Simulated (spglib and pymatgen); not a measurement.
# SmSnRh in P-62m

```cif
data_Rh3Sm3Sn3
_chemical_formula_sum 'Sm3 Sn3 Rh3'
_space_group_name_H-M_alt 'P-62m'
_space_group_IT_number 189
_space_group_name_Hall 'P -6 -2'
_cell_length_a 7.50108
_cell_length_b 7.50108
_cell_length_c 4.01835
_cell_angle_alpha 90.000
_cell_angle_beta 90.000
_cell_angle_gamma 120.000
loop_
_atom_site_label
_atom_site_type_symbol
_atom_site_symmetry_multiplicity
_atom_site_Wyckoff_symbol
_atom_site_fract_x
_atom_site_fract_y
_atom_site_fract_z
_atom_site_occupancy
Sm1 Sm 3 g 0.41022 0.41022 0.50000 1
Sn1 Sn 3 f 0.00000 0.25444 0.00000 1
Rh1 Rh 2 c 0.33333 0.66667 0.00000 1
Rh2 Rh 1 b 0.00000 0.00000 0.50000 1
```

Problem. How many optical modes are there at Γ, of which symmetry, and which show in IR and Raman spectra?

Solution. Point group -6m2, 9 atoms in the primitive cell, 27 modes. Γ = 2A1' + 2A2' + 7E' + A1'' + 4A2'' + 2E''. Acoustic: E' + A2''. IR active: 6E' + 3A2''. Raman active: 2A1' + 6E' + 2E''. Silent: 2A2' + A1''. (Labels as in phonopy's character tables, standard setting.)

The structure is the DFT-relaxed one (GGA, GGA+U or r2SCAN) of Materials Project entry mp-1080129. Worked out with spglib and pymatgen to 0.01 Å.
